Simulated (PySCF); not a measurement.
Gas-phase reaction: BCl + 2 HCl ⇌ BH₂Cl + 2 Cl

Energies from PySCF (xtb for GFN2), thermal terms from the rigid-rotor harmonic-oscillator model, ideal gas at 1 bar. † marks an energy on the PBE0/def2-TZVP geometry and frequencies; other levels use their own. MP2 freezes the core. Open shells (unrestricted): Cl (multiplicity 2, electronic degeneracy 6); the rest are closed-shell singlets. GFN2 has no spin-polarisation term. Spin-orbit splitting is ignored; it lowers the true energy and changes the entropy of Cl. BH₂Cl: computed as isolated molecules; such fragments, hydroxides, amides, oligomers or adducts are transient or little studied in the gas. MP2 isn't extrapolated to the basis-set limit; its ΔH°(298 K) is 117.5 kJ in def2-SVP and 163.8 kJ in def2-TZVPP. The harmonic model lacks anharmonicity and excited electronic states, which grow with temperature; levels with a mode under 35 cm⁻¹ are left out.

```json
[
 {"level": "GFN2-xTB", "ΔE electronic, kJ": "45", "ΔH°(298 K), kJ": "59", "ΔS°(298 K), J/K": "-14", "ΔG°(800 K), kJ": "70"},
 {"level": "MP2/def2-SVP†", "ΔE electronic, kJ": "106", "ΔH°(298 K), kJ": "117", "ΔS°(298 K), J/K": "-16", "ΔG°(800 K), kJ": "131"},
 {"level": "PBE/def2-TZVP†", "ΔE electronic, kJ": "156", "ΔH°(298 K), kJ": "167", "ΔS°(298 K), J/K": "-16", "ΔG°(800 K), kJ": "181"},
 {"level": "PBE0/def2-QZVP†", "ΔE electronic, kJ": "139", "ΔH°(298 K), kJ": "150", "ΔS°(298 K), J/K": "-16", "ΔG°(800 K), kJ": "163"},
 {"level": "PBE0/def2-SVP†", "ΔE electronic, kJ": "116", "ΔH°(298 K), kJ": "127", "ΔS°(298 K), J/K": "-16", "ΔG°(800 K), kJ": "140"},
 {"level": "LDA/def2-TZVP†", "ΔE electronic, kJ": "204", "ΔH°(298 K), kJ": "215", "ΔS°(298 K), J/K": "-16", "ΔG°(800 K), kJ": "228"},
 {"level": "ωB97X-V/def2-TZVP†", "ΔE electronic, kJ": "135", "ΔH°(298 K), kJ": "146", "ΔS°(298 K), J/K": "-16", "ΔG°(800 K), kJ": "159"}
]
```
ΔH° is lowest at GFN2-xTB and highest at LDA/def2-TZVP†. No reference value is set beside these.
